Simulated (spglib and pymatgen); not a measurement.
```cif
data_CuMnNaSe2
_chemical_formula_sum 'Na1 Mn1 Cu1 Se2'
_space_group_name_H-M_alt 'P3m1'
_space_group_IT_number 156
_space_group_name_Hall 'P 3 -2"'
_cell_length_a 4.13553
_cell_length_b 4.13553
_cell_length_c 7.19320
_cell_angle_alpha 90.000
_cell_angle_beta 90.000
_cell_angle_gamma 120.000
loop_
_atom_site_label
_atom_site_type_symbol
_atom_site_symmetry_multiplicity
_atom_site_Wyckoff_symbol
_atom_site_fract_x
_atom_site_fract_y
_atom_site_fract_z
_atom_site_occupancy
Na1 Na 1 a 0.00000 0.00000 0.98792 1
Mn1 Mn 1 c 0.66667 0.33333 0.39253 1
Cu1 Cu 1 b 0.33333 0.66667 0.62601 1
Se1 Se 1 b 0.33333 0.66667 0.25789 1
Se2 Se 1 c 0.66667 0.33333 0.73566 1
```

**Question.** Do the factor-group analysis of the Γ-point phonons.

**Answer.** Point group 3m, 5 atoms in the primitive cell, 15 modes. Γ = 5A1 + 5E. Acoustic: A1 + E. IR active: 4A1 + 4E. Raman active: 4A1 + 4E. Silent: none. (Labels as in phonopy's character tables, standard setting.)

Structure: Materials Project mp-1220978, relaxed with DFT. (spglib and pymatgen; tolerance 0.01 Å.)
